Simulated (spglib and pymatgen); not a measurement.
Space group P4₂/mnm (No. 136); a = b = 9.713 Å, c = 5.005 Å, α = β = γ = 90.00°

```json
[
 {"atom": "Os", "site": "2a", "symmetry": "m.mm", "x": "0.0000", "y": "0.0000", "z": "0.0000"},
 {"atom": "Os", "site": "8i", "symmetry": "m..", "x": "0.0686", "y": "0.7361", "z": "0.0000"},
 {"atom": "W", "site": "4f", "symmetry": "m.2m", "x": "0.3964", "y": "0.3964", "z": "0.0000"},
 {"atom": "W", "site": "8i", "symmetry": "m..", "x": "0.1310", "y": "0.4627", "z": "0.0000"},
 {"atom": "W", "site": "8j", "symmetry": "..m", "x": "0.1806", "y": "0.1806", "z": "0.2502"}
]
```

Q: Compute the powder pattern for Cu Kα radiation (λ = 1.54184 Å).

A: Simulated powder pattern, Cu Kα, λ = 1.54184 Å (kinematic, ideal powder, no thermal factors, no anomalous dispersion; the 30 strongest lines at most, above 1 %, up to 2θ = 90°):

```csv
2θ (°),d (Å),I/Imax (%),hkl
34.26,2.618,5.6,(311)
35.89,2.502,21,(002)
38.21,2.356,84,(410)
39.36,2.289,38,(330)
40.56,2.224,31,(202)
41.65,2.168,68,(212)
42.41,2.131,100,(411)
43.47,2.082,50,(331)
44.82,2.022,10,(222)
46.83,1.940,14,(312)
63.59,1.463,7.7,(522)
67.56,1.387,19,(532)
68.29,1.374,7.5,(550)+(710)
68.98,1.361,25,(413)
69.11,1.359,11,(602)
69.75,1.348,13,(333)
69.88,1.346,6.2,(612)
70.60,1.334,18,(720)
71.18,1.325,9.0,(551)+(711)
72.17,1.309,6.6,(622)
72.93,1.297,5.4,(542)
73.46,1.289,13,(721)
76.07,1.251,11,(004)
81.77,1.178,12,(820)
84.51,1.146,7.6,(821)
84.68,1.145,5.2,(660)
87.40,1.116,5.0,(661)
88.48,1.105,17,(414)
89.20,1.098,8.3,(334)
89.79,1.092,6.1,(802)
```

Coordinates from mp-1192771 of the Materials Project (computed, not measured). Analysis: spglib and pymatgen, 0.01 Å.
